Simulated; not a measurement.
**Stack of 1T-PtSSe under 1T-PtS2, upper layer turned by 180° in a perpendicular field**

What dipole does a perpendicular field induce in the stack of 1T-PtSSe under 1T-PtS2, upper layer turned by 180°, and does the gap follow? A positive field points along +c.

Main program and level: unnamed code; plane-wave DFT, PBE-D3(BJ), built-in PAW.

## 1. The starting structure

The cell holds 6 atoms: 1 Se, 2 Pt and 3 S. Its edges and angles: a = 3.615 Å, b = 3.615 Å, c = 45.236 Å, α = 90.0°, β = 90.0°, γ = 120.0°. Regions: layer 1: 1T-PtSSe, 3 atoms (1 Se, 1 Pt and 1 S); layer 2: 1T-PtS2, 3 atoms (2 S and 1 Pt). Vacuum lies along c.

As a file:

```cif
data_structure
_symmetry_space_group_name_H-M 'P 1'
_symmetry_Int_Tables_number 1
_cell_length_a 3.6150
_cell_length_b 3.6150
_cell_length_c 45.2365
_cell_angle_alpha 90.000
_cell_angle_beta 90.000
_cell_angle_gamma 120.000
_cell_volume 511.96
loop_
_atom_site_label
_atom_site_type_symbol
_atom_site_fract_x
_atom_site_fract_y
_atom_site_fract_z
_atom_site_occupancy
Se1 Se 0.66667 0.33333 0.42112 1
Pt2 Pt 0.00000 0.00000 0.44827 1
S3 S 0.33333 0.66667 0.46804 1
S4 S 0.66667 0.33333 0.53436 1
Pt5 Pt 0.33333 0.66667 0.55662 1
S6 S 0.00000 0.00000 0.57888 1
```

## 2. Relaxing the slab

The starting cell is a guess, so the in-plane lattice and the atoms are relaxed first, with the slab cut off from its images along the normal.

The input, input.yaml:

```yaml
crystal:
  lattice:
    - [3.615, 0.0, 0.0]
    - [-1.8075, 3.1306818347, 0.0]
    - [0.0, 0.0, 45.2364940396]
  atoms:
    - { symbol: Se, position: [0.6666666667, 0.3333333333, 0.4211201687] }
    - { symbol: Pt, position: [0.0, 0.0, 0.4482659606] }
    - { symbol: S, position: [0.3333333333, 0.6666666667, 0.4680382089] }
    - { symbol: S, position: [0.6666666667, 0.3333333333, 0.5343563457] }
    - { symbol: Pt, position: [0.3333333333, 0.6666666667, 0.5566180885] }
    - { symbol: S, position: [0.0, 0.0, 0.5788798313] }
  periodic: [true, true, false]
kpoints:
  mp_grid: { grid: [12, 12, 1] }
hamiltonian:
  xc: pbe
  dispersion: d3bj
scf:
  occupations: { method: fermi_dirac, width: 0.05 }
  convergence: { dr2_threshold: 1.0e-09 }
relax:
  f_tol: 0.004
  max_steps: 90
  cell: {}
output:
  write_potential: true
  write_density: true
  volumetric_format: npy
```

On the command line:

```console
$ dft run input.yaml --threads 2 --pin off --max-ram 3072MiB --backend cpu --events-out ev --progress --plain --runs-dir out
```

Numbers of over 12 decimals in the logs are rounded to 6 here.

The log of the run:

```text
Warning: relax.cell: scf.convergence.dr2_threshold = 1e-9 eV is looser than the 2.04318316745e-10 eV advised for a relaxation that steers and ends on the stress (1e-10 eV for each atom of the cell: 6, times the square of relax.cell.stress_2d_tol = 0.05 N/m over 17.1 Å (the atoms' height at the walk's start and 5 Å past either face), 2.918e-2 GPa, over a crystal's default 0.05). What an SCF threshold leaves in a stress goes as its square root, and in the free energy as the threshold itself, and one threshold admits the most on a small cell: [figures from the program's tests cut] Set scf.convergence.dr2_threshold to 2.04318316745e-10 eV or tighter. [rest of the remark cut]
Engine: dft, x86_64-unknown-linux-gnu
Pseudopotentials: kind: paw
Pseudopotential: Se, paw, valence charge 16, recommended cutoff 420 eV (normal), Se.paw
Pseudopotential: Pt, paw, valence charge 18, recommended cutoff 420 eV (normal), Pt.paw
Pseudopotential: S, paw, valence charge 6, recommended cutoff 420 eV (normal), S.paw
Functional definition: PBE
  parameter kappa = 0.804
  parameter beta = 0.066725
  exchange = pbe_x(kappa = kappa, mu = beta*pi^2/3)
  correlation = pbe_c(beta = beta)
Crystal: 6 atoms, lattice volume = 511.960 Å³
Basis set: ecut = 420 eV, 9859 PW (Γ), exchange–correlation on 50×50×640 points (8 copies of the dense FFT grid, shifted against one another)
Bands: 42, of which v1, the nominal top of the filled ones, is band 35 counted from 1 (34 counted from 0)
Symmetry: 6 space group operations
Space group: P3m1 (ITA 156), of the structure as read, at distance tolerance 8.0e-5 Å
k-points: 19 of 144 (time reversal used)
Non-local potential: Se, projectors of the file, l = 0: 2, l = 1: 2, l = 2: 3, l = 3: 1
Non-local potential: Pt, projectors of the file, l = 0: 3, l = 1: 2, l = 2: 2, l = 3: 1
Non-local potential: S, projectors of the file, l = 0: 2, l = 1: 2, l = 2: 2
PAW form: soft (Blöchl's): semilocal exchange-correlation on the pseudo side does not see the compensation charge
PAW one-centre angular grid: Se, 590 points (default); XC on 64 Gauss nodes
PAW one-centre angular grid: Pt, 590 points (default); XC on 64 Gauss nodes
PAW one-centre angular grid: S, 110 points (default); XC on 64 Gauss nodes
Initial density: superposition of atomic densities (neutral atoms: chi_scale 0, normalization atom), corrected by the library's trained network
Initial wavefunctions: pseudopotential atomic-orbital guess
Functional: x = pbe(κ = 0.804, μ = 0.219515), c = pbe(β = 0.066725)
SCF iter   1: F=—  HF=-33224.245489 eV  |F-HF|=—  |Δ(HF+E_count)|=         —  Δρ=2.19e-3  dr2=4.47e-2  ethr=1.77e-3  ⟨swp⟩=18.6  Hψ=6339  notcnv=0
preconditioner: auto → Resta (q_TF=auto, 1.958 Å⁻¹)  ε∞=2.3  [insulator: Δε(μ)=0.971 eV  Ē_g=9.556 eV  σ=0.050 eV  W_gap=1.00  n_scr=28 (ndim 8)  ℏωp=10.9 eV  f_vac=0.762  D(μ)=0.00/eV (n_scr^D=0)  ε∞_Penn≈2.3  vacuum switching on, ρ_ref=6.6e-3 e/Å³]
SCF iter   2: F=—  HF=-33224.237568 eV  |F-HF|=—  |Δ(HF+E_count)|=   7.92e-3  Δρ=1.20e-3  dr2=1.41e-2  ethr=6.39e-5  ⟨swp⟩=4.1  Hψ=1985  notcnv=0  defer=21
SCF iter   3: F=—  HF=-33224.237862 eV  |F-HF|=—  |Δ(HF+E_count)|=   2.94e-4  Δρ=6.88e-4  dr2=1.31e-2  ethr=2.02e-5  ⟨swp⟩=3.3  Hψ=1648  notcnv=0  defer=21
SCF iter   4: F=—  HF=-33224.236711 eV  |F-HF|=—  |Δ(HF+E_count)|=   1.15e-3  Δρ=2.83e-4  dr2=4.33e-4  ethr=1.88e-5  ⟨swp⟩=3.2  Hψ=1289  notcnv=0  defer=21
SCF iter   5: F=—  HF=-33224.236842 eV  |F-HF|=—  |Δ(HF+E_count)|=   1.31e-4  Δρ=1.45e-4  dr2=1.06e-4  ethr=6.19e-7  ⟨swp⟩=3.1  Hψ=1721  notcnv=0  defer=21
SCF iter   6: F=—  HF=-33224.236869 eV  |F-HF|=—  |Δ(HF+E_count)|=   2.69e-5  Δρ=4.68e-5  dr2=4.72e-5  ethr=1.52e-7  ⟨swp⟩=3.5  Hψ=1586  notcnv=0  defer=22
SCF iter   7: F=—  HF=-33224.236917 eV  |F-HF|=—  |Δ(HF+E_count)|=   4.80e-5  Δρ=2.21e-5  dr2=4.95e-6  ethr=6.74e-8  ⟨swp⟩=2.4  Hψ=1163  notcnv=0  defer=21
SCF iter   8: F=—  HF=-33224.237044 eV  |F-HF|=—  |Δ(HF+E_count)|=   1.26e-4  Δρ=1.08e-5  dr2=5.72e-7  ethr=7.07e-9  ⟨swp⟩=3.1  Hψ=1545  notcnv=0  defer=21
SCF iter   9: F=—  HF=-33224.237044 eV  |F-HF|=—  |Δ(HF+E_count)|=   3.04e-7  Δρ=4.44e-6  dr2=1.71e-7  ethr=8.18e-10  ⟨swp⟩=3.1  Hψ=1624  notcnv=0  defer=21
SCF iter  10: F=—  HF=-33224.237044 eV  |F-HF|=—  |Δ(HF+E_count)|=   1.27e-8  Δρ=1.40e-6  dr2=1.24e-8  ethr=2.45e-10  ⟨swp⟩=2.7  Hψ=1405  notcnv=0  defer=21
SCF iter  11: F=—  HF=-33224.237044 eV  |F-HF|=—  |Δ(HF+E_count)|=   1.10e-8  Δρ=5.83e-7  dr2=1.29e-9  ethr=1.77e-11  ⟨swp⟩=3.5  Hψ=1751  notcnv=0  defer=21
SCF iter  12: F=-33224.237044 eV  HF=-33224.237044 eV  |F-HF|=5.24e-10  |Δ(HF+E_count)|=   4.15e-9  Δρ=2.07e-7  dr2=9.55e-10  ethr=1.43e-12  ⟨swp⟩=11.9  Hψ=6400  notcnv=0
SCF 1 converged in 12 iterations: F = -33224.237044 eV  dr2 = 9.55e-10
  greatest PAW one-centre occupation: 1.000 electrons in one spin orbital (limit 2), on the Pt atom at site 1 (counted from 0), in its partial waves of l = 0
relax step   1: F+E_penalty+E_count = -33224.23704396 eV  Δ(F+E_penalty+E_count) = +0.000e0 eV  max|allowed force component| = 4.087e0 eV/Å  Δτ_max = 0.0000 Å  P = +17.342 N/m  Ω = 511.960 Å³  fix = [c, alpha, beta]  reactions: c +0.000 N/m  (12 SCF iters, accepted)
Crystal: 6 atoms, lattice volume = 516.968 Å³
Basis set: ecut = 420 eV, 10003 PW (Γ), exchange–correlation on 50×50×640 points (8 copies of the dense FFT grid, shifted against one another)
Initial density: handed on by an earlier stage of this run
Initial wavefunctions: those handed on with the density
iter 1 solved again at ethr=2.52e-4 eV; its pass at ethr=3.10e-3 eV (dr2=1.76e-1 eV) is discarded
SCF iter   1: F=—  HF=-33225.426236 eV  |F-HF|=—  |Δ(HF+E_count)|=         —  Δρ=6.52e-3  dr2=1.78e-1  ethr=2.52e-4  ⟨swp⟩=2.8  Hψ=5396  notcnv=0
preconditioner: auto → Resta (q_TF=auto, 1.955 Å⁻¹)  ε∞=2.5  [insulator: Δε(μ)=0.687 eV  Ē_g=8.925 eV  σ=0.050 eV  W_gap=1.00  n_scr=28 (ndim 8)  ℏωp=10.8 eV  f_vac=0.757  D(μ)=0.00/eV (n_scr^D=0)  ε∞_Penn≈2.5  vacuum switching on, ρ_ref=5.8e-3 e/Å³]
SCF iter   2: F=—  HF=-33225.418413 eV  |F-HF|=—  |Δ(HF+E_count)|=   7.82e-3  Δρ=4.00e-3  dr2=2.42e-1  ethr=2.52e-4  ⟨swp⟩=5.3  Hψ=1914  notcnv=0  defer=9
SCF iter   3: F=—  HF=-33225.402838 eV  |F-HF|=—  |Δ(HF+E_count)|=   1.56e-2  Δρ=2.67e-3  dr2=7.89e-2  ethr=2.52e-4  ⟨swp⟩=4.7  Hψ=1590  notcnv=0  defer=12
SCF iter   4: F=—  HF=-33225.399200 eV  |F-HF|=—  |Δ(HF+E_count)|=   3.64e-3  Δρ=1.43e-3  dr2=1.43e-2  ethr=1.13e-4  ⟨swp⟩=2.9  Hψ=1231  notcnv=0  defer=14
SCF iter   5: F=—  HF=-33225.398357 eV  |F-HF|=—  |Δ(HF+E_count)|=   8.43e-4  Δρ=5.99e-4  dr2=2.08e-3  ethr=2.04e-5  ⟨swp⟩=2.2  Hψ=1216  notcnv=0  defer=14
[...]
SCF iter  13: F=-33225.493877 eV  HF=-33225.493877 eV  |F-HF|=4.22e-10  |Δ(HF+E_count)|=   1.28e-9  Δρ=3.44e-7  dr2=7.08e-10  ethr=1.43e-12  ⟨swp⟩=9.8  Hψ=6532  notcnv=0
SCF 3 converged in 13 iterations: F = -33225.493877 eV  dr2 = 7.08e-10
relax step   3: F+E_penalty+E_count = -33225.49387738 eV  Δ(F+E_penalty+E_count) = -9.551e-2 eV  max|allowed force component| = 5.044e-2 eV/Å  Δτ_max = 0.1095 Å  P = -0.021 N/m  Ω = 504.145 Å³  energy of the carried Pulay correction = +4.205e-4 eV  fix = [c, alpha, beta]  reactions: c -0.000 N/m  (13 SCF iters, accepted)
[...]
relax step   4: F+E_penalty+E_count = -33225.49349411 eV  Δ(F+E_penalty+E_count) = +3.833e-4 eV  max|allowed force component| = 2.551e-2 eV/Å  Δτ_max = 0.0718 Å  P = -0.266 N/m  Ω = 504.111 Å³  energy of the carried Pulay correction = +4.224e-4 eV  fix = [c, alpha, beta]  (14 SCF iters, rejected (line search))
[...]
relax step   5: F+E_penalty+E_count = -33225.49456253 eV  Δ(F+E_penalty+E_count) = -6.852e-4 eV  max|allowed force component| = 3.477e-2 eV/Å  Δτ_max = 0.0114 Å  P = +0.091 N/m  Ω = 503.596 Å³  energy of the carried Pulay correction = +4.503e-4 eV  fix = [c, alpha, beta]  reactions: c +0.000 N/m  (13 SCF iters, accepted)
[...]
relax step   6: F+E_penalty+E_count = -33225.49519542 eV  Δ(F+E_penalty+E_count) = -6.329e-4 eV  max|allowed force component| = 3.921e-3 eV/Å  Δτ_max = 0.0197 Å  P = +0.042 N/m  Ω = 503.837 Å³  energy of the carried Pulay correction = +4.373e-4 eV  fix = [c, alpha, beta]  reactions: c +0.000 N/m  (13 SCF iters, accepted)
[...]
relax step   7: F+E_penalty+E_count = -33225.49483947 eV  Δ(F+E_penalty+E_count) = +3.559e-4 eV  max|allowed force component| = 4.008e-3 eV/Å  Δτ_max = 0.0000 Å  P = +0.036 N/m  Ω = 503.837 Å³  fix = [c, alpha, beta]  reactions: c +0.000 N/m  stress off target by 3.56e-2 N/m on what of the cell is left free  SCF on the basis re-selected at this cell (its energy is not comparable with the rows above)  (6 SCF iters)
[...]
relax step   8: F+E_penalty+E_count = -33225.49484864 eV  Δ(F+E_penalty+E_count) = -9.168e-6 eV  max|allowed force component| = 3.376e-3 eV/Å  Δτ_max = 0.0036 Å  P = -0.008 N/m  Ω = 503.837 Å³  fix = [c, alpha, beta]  reactions: c -0.000 N/m  (9 SCF iters, accepted)
iter 1 solved again at ethr=1.33e-7 eV; its pass at ethr=3.10e-3 eV (dr2=9.31e-5 eV) is discarded
SCF iter   1: F=—  HF=-33225.494657 eV  |F-HF|=—  |Δ(HF+E_count)|=         —  Δρ=8.14e-7  dr2=2.11e-9  ethr=1.33e-7  ⟨swp⟩=6.2  Hψ=9518  notcnv=0
eigensolver tolerance schedule: the retry pair's looser diagonalisation over-reported the residual by 44049.18 of it (diagonalisation noise at an unbounded share of the residual, at the tolerance the schedule requests for it); recorded, not acted on — ethr = c·dr2/N_el stays at c = 1.0e-1
preconditioner: auto → Resta (q_TF=auto, 1.963 Å⁻¹)  ε∞=2.5  [insulator: Δε(μ)=0.797 eV  Ē_g=8.816 eV  σ=0.050 eV  W_gap=1.00  n_scr=28 (ndim 8)  ℏωp=11.0 eV  f_vac=0.751  D(μ)=0.00/eV (n_scr^D=0)  ε∞_Penn≈2.5  vacuum switching on, ρ_ref=5.6e-3 e/Å³]
SCF iter   2: F=—  HF=-33225.494849 eV  |F-HF|=—  |Δ(HF+E_count)|=   1.92e-4  Δρ=5.66e-7  dr2=6.69e-9  ethr=3.02e-12  ⟨swp⟩=6.5  Hψ=3622  notcnv=0
SCF iter   3: F=—  HF=-33225.494849 eV  |F-HF|=—  |Δ(HF+E_count)|=  3.35e-10  Δρ=3.62e-7  dr2=1.05e-9  ethr=3.02e-12  ⟨swp⟩=2.3  Hψ=1041  notcnv=0
SCF iter   4: F=-33225.494849 eV  HF=-33225.494849 eV  |F-HF|=2.11e-10  |Δ(HF+E_count)|=  1.82e-10  Δρ=2.56e-7  dr2=2.65e-10  ethr=1.43e-12  ⟨swp⟩=17.8  Hψ=6105  notcnv=0
SCF 9 converged in 4 iterations: F = -33225.494849 eV  dr2 = 2.65e-10
relax step   9: F+E_penalty+E_count = -33225.49484864 eV  Δ(F+E_penalty+E_count) = +1.528e-10 eV  max|allowed force component| = 3.378e-3 eV/Å  Δτ_max = 0.0000 Å  P = -0.008 N/m  Ω = 503.837 Å³  fix = [c, alpha, beta]  reactions: c -0.000 N/m  stress off target by 8.22e-3 N/m on what of the cell is left free  SCF on the basis re-selected at this cell (its energy is not comparable with the rows above)  (4 SCF iters)
basis re-selected at this cell: Δ(F+E_penalty+E_count) = +1.528e-10 eV, ΔP = +0.000 N/m vs the last step (what re-selecting the basis moved, of the pressure what is left beyond the Pulay correction that the steps carried, after the strain that the cell walked since its last selection, with what the two solves' SCF thresholds leave and, on support functions, any second-order correction that the steps lacked; it is no  [...]
WARN: The output density's exchange-correlation potential varies sharply where the density is thin. Do not read a vacuum level from v_tot or v_xc, or from such a field of the output density. On a cell that repeats whose density bears no net charge and no dipole along the vacuum's axis use v_es (v_loc + v_h of the components); under efield.dipole_correction with no amplitude use v_es + v_field, which holds any externa [...]
SCF converged after 4 iterations
Free energy (F): -33225.494849 eV
Harris-Foulkes:  -33225.494849 eV  (|F-HF|=2.11e-10)
Internal energy: -33225.494812 eV  (E = F + TS)
E sigma→0 (E₀):  -33225.494831 eV
Entropy (-TS):   -0.000036 eV (-0.006 meV/atom)
Fermi energy:    -4.884182 eV
--- Per-component energies (eV) ---
  E_band       = -2127.587101
  E_kinetic    = 1711.900137
  E_local      = -327928.982638  (includes V_loc(G=0)·N_el)
  E_nonlocal   = -112.675844
  E_hartree    = 162770.349509
  E_xc         = -918.816801
  E_vxc        = -965.836336  (∫ρ·V_xc dr)
  E_paw        = -22619.502307  (= ΣΔE_a)
  E_vpaw       = -372.688886  (= ΣTr[D̂ρ^β])
  E_aug_tail   = -0.000214  (compensation charges beyond the density's cutoff)
  E_ewald      = 153874.329064
  E_disp       = -2.095719  (pairwise vdW)
  E_smearing   = -0.000036  (= −TS)
  E_closure    = 0.000000  (closes the sum)
  Σ components = -33225.494849   (vs F -33225.494849, Δ=0.00e0)
--- Forces (eV/Å), atoms counted from 1 ---
  atom   1  Se     0.00000000     0.00000000     0.00337770
  atom   2  Pt    -0.00000000    -0.00000000    -0.00082625
  atom   3  S     -0.00000000     0.00000000    -0.00257159
  atom   4  S     -0.00000000    -0.00000000     0.00302484
  atom   5  Pt    -0.00000000    -0.00000000     0.00035414
  atom   6  S      0.00000000     0.00000000    -0.00336084
  max |Σ_I F_I| component: 2.00e-6 eV/Å
--- 2D stress c σ (N/m, compression-positive) ---
       -0.008225      -0.000000      -0.000000
       -0.000000      -0.008225      -0.000000
       -0.000000      -0.000000      -0.000000
  P = ½ c Tr σ = -0.0082 N/m
--- Band table (eV; the first three rows and the last of 19) ---
  k-point 0: bands = [... 31 lower, -6.4394, -5.9714, -5.9714, -5.6813, -2.9673, -2.9673, -2.7332, -2.7332, ... 3 higher]
  k-point 1: bands = [... 31 lower, -6.3520, -6.1314, -5.9460, -5.3796, -3.4001, -3.1781, -3.0963, -2.8379, ... 3 higher]
  k-point 2: bands = [... 31 lower, -6.3581, -6.1644, -5.9650, -5.3906, -4.0562, -3.8654, -3.3304, -3.0390, ... 3 higher]
  k-point 18: bands = [... 31 lower, -7.0302, -6.8126, -6.7420, -6.5706, -4.2477, -4.1298, -3.9558, -3.3936, ... 3 higher]
  the weakly bound empty levels are not read free of the cell's end (no_gap_told)
--- Relaxed structure (7 steps of the walk, 6 accepted, 2 SCFs on fresh bases) ---
  F+E_penalty+E_count = -33225.49484864 eV   max|allowed force component| = 3.378e-3 eV/Å   (the final SCF, on the basis selected at the relaxed cell)
  cell:  # Å, volume = 503.8368 Å³
    - [3.586205, 0.0, 0]
    - [-1.793103, 3.105745, 0]
    - [0, 0, 45.2364940396]
  atoms:
    - { symbol: Se, position: [0.666667, 0.333333, 0.415249] }
    - { symbol: Pt, position: [-3.9522561984826316e-18, 0, 0.445802] }
    - { symbol: S, position: [0.333333, 0.666667, 0.472841] }
    - { symbol: S, position: [0.666667, 0.333333, 0.530965] }
    - { symbol: Pt, position: [0.333333, 0.666667, 0.557733] }
    - { symbol: S, position: [9.316623322453158e-18, 0, 0.584687] }
```

Elapsed: 8 min, on 2 threads of Intel Xeon at 2.50GHz (Skylake/Cascade Lake), shared host; peak memory 0.87 GiB; 15 min of CPU time.

Relaxation path:

| step | energy less that of the first step (eV) | largest force component (eV/Å) | volume (Å³) |
| --- | --- | --- | --- |
| 1 | 0.0000 | 4.0872 | 511.96 |
| 2 | -1.1613 | 0.8652 | 516.97 |
| 3 | -1.2568 | 0.0504 | 504.15 |
| 4 | -1.2565 | 0.0255 | 504.11 |
| 5 | -1.2575 | 0.0348 | 503.60 |
| 6 | -1.2582 | 0.0039 | 503.84 |
| 7* | -1.2578 | 0.0040 | 503.84 |
| 8 | -1.2578 | 0.0034 | 503.84 |
| 9* | -1.2578 | 0.0034 | 503.84 |

Relaxation steps marked * repeat the geometry before them on a plane-wave basis chosen anew for their cell, so energy and pressure can jump there. Relaxation step 4 was tried and not accepted.

Forces are held to the 6 operations that the run works with; a distortion that breaks them can't arise in this run.

| cell as run | before | after | change |
| --- | --- | --- | --- |
| a (Å) | 3.615 | 3.586 | -0.8 % |
| b (Å) | 3.615 | 3.586 | -0.8 % |

The atoms that moved most (Å, along periodic axes as changes of fractional coordinates times the final cell, across vacuum about the mean position):

| atom | dx | dy | dz | length |
| --- | --- | --- | --- | --- |
| Se1 | 0.000 | 0.000 | -0.266 | 0.266 |
| S6 | 0.000 | 0.000 | 0.263 | 0.263 |
| S3 | 0.000 | 0.000 | 0.217 | 0.217 |
| S4 | 0.000 | 0.000 | -0.153 | 0.153 |
| Pt2 | 0.000 | 0.000 | -0.111 | 0.111 |
| Pt5 | 0.000 | 0.000 | 0.050 | 0.050 |

Final coordinates:

```xyz
6
Lattice="3.5862 0.0000 0.0000 -1.7931 3.1057 0.0000 0.0000 0.0000 45.2365" Properties=species:S:1:pos:R:3
Se    1.7931    1.0352   18.7844
Pt    0.0000    0.0000   20.1665
S     0.0000    2.0705   21.3897
S     1.7931    1.0352   24.0190
Pt    0.0000    2.0705   25.2299
S     0.0000    0.0000   26.4492
```

The lattice constant a goes from 3.615 to 3.586 Å.

[end of part 1 of 2]

[Logs are printed without paths, hosts, clocks, repeated set-up lines and the standing remarks that a program may print on its own settings, such as how far it seeks lower states.]

[Hosts, paths, dates, database ids (printed as entryN), source tags and the programs' standing remarks are cut or masked in the printed files.]

[Maps of the electrostatic potential energy from the program leave out the sawtooth potential of an applied field or a dipole correction, so their vacuum need not be flat; planar profiles and work functions include it.]
